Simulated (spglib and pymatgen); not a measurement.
## Ho$_{6}$FeBi$_{2}$: one structure

Consider the following.

```yaml
crystal:
  lattice:
    - [8.28348, 0.00000, 0.00000]
    - [-4.14174, 7.17370, 0.00000]
    - [0.00000, 0.00000, 4.17986]
  atoms:
    - { symbol: Ho, position: [0.23295, 0.00000, 0.00000] }
    - { symbol: Ho, position: [0.76705, 0.76705, 0.00000] }
    - { symbol: Ho, position: [0.00000, 0.23295, 0.00000] }
    - { symbol: Ho, position: [0.00000, 0.60635, 0.50000] }
    - { symbol: Ho, position: [0.60635, 0.00000, 0.50000] }
    - { symbol: Ho, position: [0.39365, 0.39365, 0.50000] }
    - { symbol: Fe, position: [0.00000, 0.00000, 0.50000] }
    - { symbol: Bi, position: [0.33333, 0.66667, 0.00000] }
    - { symbol: Bi, position: [0.66667, 0.33333, 0.00000] }
```

**Question.** Determine the space group and list the independent atoms.

**Answer.** Hexagonal, point group -6m2, Pearson symbol hP9; the primitive cell holds 9 atoms. Sites, in one of the equivalent choices of origin:

Space group P-62m (No. 189); a = 8.283 Å, b = 8.283 Å, c = 4.180 Å, α = 90.00°, β = 90.00°, γ = 120.00°

```csv
atom,site,symmetry,x,y,z
Ho,3f,m2m,0.0000,0.2329,0.0000
Ho,3g,m2m,0.3937,0.3937,0.5000
Fe,1b,-62m,0.0000,0.0000,0.5000
Bi,2c,-6..,0.3333,0.6667,0.0000
```

The structure is the DFT-relaxed one (GGA, GGA+U or r2SCAN) of Materials Project entry mp-30328. Worked out with spglib and pymatgen to 0.01 Å.
